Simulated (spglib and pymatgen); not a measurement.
## S in C2/c

```cif
data_S40
_chemical_formula_sum 'S40'
_space_group_name_H-M_alt 'C2/c'
_space_group_IT_number 15
_space_group_name_Hall '-C 2yc'
_cell_length_a 12.93492
_cell_length_b 10.36590
_cell_length_c 8.57651
_cell_angle_alpha 90.000
_cell_angle_beta 106.195
_cell_angle_gamma 90.000
loop_
_space_group_symop_operation_xyz
  'x, y, z'
  '-x, -y, -z'
  '-x, y, -z+1/2'
  'x, -y, z+1/2'
  'x+1/2, y+1/2, z'
  '-x+1/2, -y+1/2, -z'
  '-x+1/2, y+1/2, -z+1/2'
  'x+1/2, -y+1/2, z+1/2'
loop_
_atom_site_label
_atom_site_type_symbol
_atom_site_symmetry_multiplicity
_atom_site_Wyckoff_symbol
_atom_site_fract_x
_atom_site_fract_y
_atom_site_fract_z
_atom_site_occupancy
S1 S 8 f 0.16539 0.08373 0.35822 1
S2 S 8 f 0.20245 0.19875 0.18728 1
S3 S 8 f 0.07578 0.31258 0.06953 1
S4 S 8 f 0.07369 0.46229 0.22972 1
S5 S 8 f 0.07286 0.06424 0.72737 1
```

Task: Do the factor-group analysis of the Γ-point phonons.

Result: Point group 2/m, 20 atoms in the primitive cell, 60 modes. Γ = 15Ag + 15Bg + 15Au + 15Bu. Acoustic: Au + 2Bu. IR active: 14Au + 13Bu. Raman active: 15Ag + 15Bg. Silent: none. (Labels as in phonopy's character tables, standard setting.)

Coordinates from mp-557376 of the Materials Project (computed, not measured). Worked out with spglib and pymatgen to 0.01 Å.
